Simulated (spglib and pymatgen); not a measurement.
**Cs3AlTe3 in P2₁/c**

Space group P2₁/c (No. 14); a = 9.2103 Å, b = 14.6156 Å, c = 12.0518 Å, α = γ = 90.00°, β = 126.49°

| atom | site | symmetry | x | y | z |
|---|---|---|---|---|---|
| Cs | 4e | 1 | 0.3528 | 0.5806 | 0.1120 |
| Cs | 4e | 1 | 0.1251 | 0.1896 | 0.4118 |
| Cs | 4e | 1 | 0.3758 | 0.8753 | 0.0147 |
| Al | 4e | 1 | 0.0672 | 0.9411 | 0.1587 |
| Te | 4e | 1 | 0.1415 | 0.1069 | 0.1110 |
| Te | 4e | 1 | 0.6496 | 0.3347 | 0.1938 |
| Te | 4e | 1 | 0.1136 | 0.4422 | 0.2383 |

**Question.** Do the factor-group analysis of the Γ-point phonons.

**Answer.** Point group 2/m, 28 atoms in the primitive cell, 84 modes. Γ = 21Ag + 21Bg + 21Au + 21Bu. Acoustic: Au + 2Bu. IR active: 20Au + 19Bu. Raman active: 21Ag + 21Bg. Silent: none. (Labels as in phonopy's character tables, standard setting.)

Structure: Materials Project mp-1193748, relaxed with DFT. (spglib and pymatgen; tolerance 0.01 Å.)
